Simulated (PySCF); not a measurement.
Gas-phase reaction: B₃N₃Cl₃H₃ + BCl₃.NH₃ = 3 BH₂Cl + BCl₃ + 4 N

Energies from PySCF, thermal terms from the rigid-rotor harmonic-oscillator model, ideal gas at 1 bar. † marks an energy on the PBE0/def2-TZVP geometry and frequencies. MP2 and CCSD(T) freeze the core. Open shells (unrestricted): N (multiplicity 4); the rest are closed-shell singlets. Adducts (BCl₃.NH₃) have no counterpoise correction, and HF, PBE, BLYP, B3LYP and PBE0 lack dispersion. BCl₃.NH₃, BH₂Cl: computed as isolated molecules; such fragments, hydroxides, amides, oligomers or adducts are transient or little studied in the gas. MP2 isn't extrapolated to the basis-set limit. CCSD(T) isn't extrapolated to the basis-set limit.

r2SCAN/def2-TZVP† gives ΔH°(298 K) = 2772 kJ.

Question: What do MP2/def2-TZVPP†, CCSD(T)/def2-SVP†, MP2/def2-SVP† give?

Answer: MP2/def2-TZVPP†: 2804 kJ; CCSD(T)/def2-SVP†: 2574 kJ; MP2/def2-SVP†: 2706 kJ. For scale, ΔH°(298 K) is 2772 kJ at this level, 2827 kJ at ωB97M-V/def2-TZVP†, and runs from 1605 to 3891 kJ over the 18 levels computed.
